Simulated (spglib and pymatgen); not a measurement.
```yaml
crystal:
  lattice:
    - [5.51589, 0.00000, 0.00000]
    - [0.00000, 5.83148, 0.00000]
    - [-5.45386, 0.00000, 8.02024]
  atoms:
    - { symbol: Ca, position: [0.73885, 0.43918, 0.25343] }
    - { symbol: Ca, position: [0.26115, 0.56082, 0.74657] }
    - { symbol: Ca, position: [0.26115, 0.93918, 0.24657] }
    - { symbol: Ca, position: [0.73885, 0.06082, 0.75343] }
    - { symbol: Ca, position: [0.00000, 0.50000, 0.00000] }
    - { symbol: Ca, position: [0.00000, 0.00000, 0.50000] }
    - { symbol: Re, position: [0.50000, 0.00000, 0.00000] }
    - { symbol: Re, position: [0.50000, 0.50000, 0.50000] }
    - { symbol: O, position: [0.84139, 0.44542, 0.72647] }
    - { symbol: O, position: [0.15861, 0.55458, 0.27353] }
    - { symbol: O, position: [0.15861, 0.94542, 0.77353] }
    - { symbol: O, position: [0.84139, 0.05458, 0.22647] }
    - { symbol: O, position: [0.59720, 0.22070, 0.42827] }
    - { symbol: O, position: [0.40280, 0.77930, 0.57173] }
    - { symbol: O, position: [0.40280, 0.72070, 0.07173] }
    - { symbol: O, position: [0.59720, 0.27930, 0.92827] }
    - { symbol: O, position: [0.73523, 0.82861, 0.95244] }
    - { symbol: O, position: [0.26477, 0.17139, 0.04756] }
    - { symbol: O, position: [0.26477, 0.32861, 0.54756] }
    - { symbol: O, position: [0.73523, 0.67139, 0.45244] }
```

**Question.** Write the same structure as an XYZ file.

**Answer.** 
```xyz
20
Lattice="5.5159 0.0000 0.0000 0.0000 5.8315 0.0000 -5.4539 0.0000 8.0202" Properties=species:S:1:pos:R:3 pbc="T T T"
Ca     2.6932     2.5611     2.0326
Ca    -2.6312     3.2704     5.9877
Ca     0.0957     5.4768     1.9776
Ca    -0.0337     0.3547     6.0427
Ca     0.0000     2.9157     0.0000
Ca    -2.7269     0.0000     4.0101
Re     2.7579     0.0000     0.0000
Re     0.0310     2.9157     4.0101
O      0.6789     2.5975     5.8265
O     -0.6169     3.2340     2.1938
O     -3.3439     5.5132     6.2039
O      3.4059     0.3183     1.8163
O      0.9584     1.2870     3.4348
O     -0.8963     4.5445     4.5854
O      1.8306     4.2027     0.5753
O     -1.7686     1.6287     7.4449
O     -1.1390     4.8320     7.6388
O      1.2011     0.9995     0.3814
O     -1.5259     1.9163     4.3916
O      1.5879     3.9152     3.6287
```

The structure is the DFT-relaxed one (GGA, GGA+U or r2SCAN) of Materials Project entry mp-9457. Analysis: spglib and pymatgen, 0.01 Å.
